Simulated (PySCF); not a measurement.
Cl2GeH, SMILES [Cl][GeH][Cl] (connectivity only; charge and spin as stated), charge +1, multiplicity 1. Atoms are numbered in the order given.

```xyz
4

Cl     0.0000    -1.7430     0.5432
Ge     0.0000     0.0000    -0.5138
Cl     0.0000     1.7430     0.5432
H      0.0000     0.0000    -2.0284
```
Charge +1, spin multiplicity 1.

Geometry optimised at ωB97X-D3(BJ)/def2-TZVP. The multiplicity is an assumed one; other spin states were not compared. The isomer is the one that the SMILES or the coordinates give; other isomers of the formula were not compared.

Computed with B3LYP/pcSseg-2 (PySCF).

GIAO shieldings, no solvent; atoms alike by connectivity are averaged. δ = σ(ref) − σ: ³⁵Cl against HCl (σ = 930.0 ppm); ⁷³Ge against GeH4 (σ = 1629.1 ppm); ¹H against TMS (σ = 31.68 ppm), references at their B3LYP-D3(BJ)/def2-TZVP geometries, non-relativistic (without spin–orbit terms, shifts of atoms bonded to Cl or Br come out too high).

```
nucleus     atoms  count  δ (ppm)
-------  --------  -----  -------
³⁵Cl     Cl1, Cl3      2    437.5
⁷³Ge          Ge2      1    752.7
¹H             H4      1     9.40
```
